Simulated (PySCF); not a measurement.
Gas-phase reaction: 2 SbH₃ + 3 C₄H₆ (butadiene) ⇌ 2 Sb(CH₃)₃ + 6 CH

Energies from PySCF (xtb for GFN2), thermal terms from the rigid-rotor harmonic-oscillator model, ideal gas at 1 bar. † marks an energy on the PBE0/def2-TZVP geometry and frequencies; other levels use their own. Open shells (unrestricted): CH (multiplicity 2); the rest are closed-shell singlets. GFN2 has no spin-polarisation term. Spin-orbit splitting is ignored; it lowers the true energy and changes the entropy of CH. Sb: scalar-relativistic def2 core potential, no spin-orbit coupling. Warning, spin contamination: CH (M06-2X/def2-TZVP†, PBE/def2-TZVP†, PBE0/def2-TZVP, LDA/def2-TZVP†, ωB97X-V/def2-TZVP†).

| level | ΔH°(298 K), kJ |
|---|---|
| GFN2-xTB | 3626 |
| M06-2X/def2-TZVP† | … |
| PBE/def2-TZVP† | 3194 |
| PBE0/def2-TZVP | 3101 |
| LDA/def2-TZVP† | … |
| ωB97X-V/def2-TZVP† | … |

**Question.** What belongs in the gaps?

**Answer.** 
- M06-2X/def2-TZVP†, ΔH°(298 K), kJ: 3014
- LDA/def2-TZVP†, ΔH°(298 K), kJ: 3617
- ωB97X-V/def2-TZVP†, ΔH°(298 K), kJ: 2994
